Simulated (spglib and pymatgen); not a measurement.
Space group P6₃/mmc (No. 194); a = 5.2660 Å, b = 5.2660 Å, c = 17.4901 Å, α = 90.00°, β = 90.00°, γ = 120.00°

```
atom  site  symmetry       x       y       z
----  ----  --------  ------  ------  ------
Sm      4f       3m.  0.6667  0.3333  0.0420
Sm      2d      -6m2  0.6667  0.3333  0.2500
Rh     12k       .m.  0.1668  0.3337  0.1274
Rh      2c      -6m2  0.3333  0.6667  0.2500
Rh      2b      -6m2  0.0000  0.0000  0.2500
Rh      2a      -3m.  0.0000  0.0000  0.0000
```

### Question
Do the factor-group analysis of the Γ-point phonons.

### Answer
Point group 6/mmm, 24 atoms in the primitive cell, 72 modes. Γ = 3A1g + A2g + 6B1g + B2g + 4E1g + 7E2g + A1u + 7A2u + B1u + 4B2u + 8E1u + 5E2u. Acoustic: A2u + E1u. IR active: 6A2u + 7E1u. Raman active: 3A1g + 4E1g + 7E2g. Silent: A2g + 6B1g + B2g + A1u + B1u + 4B2u + 5E2u. (Labels as in phonopy's character tables, standard setting.)

Coordinates from mp-1191108 of the Materials Project (computed, not measured). (spglib and pymatgen; tolerance 0.01 Å.)
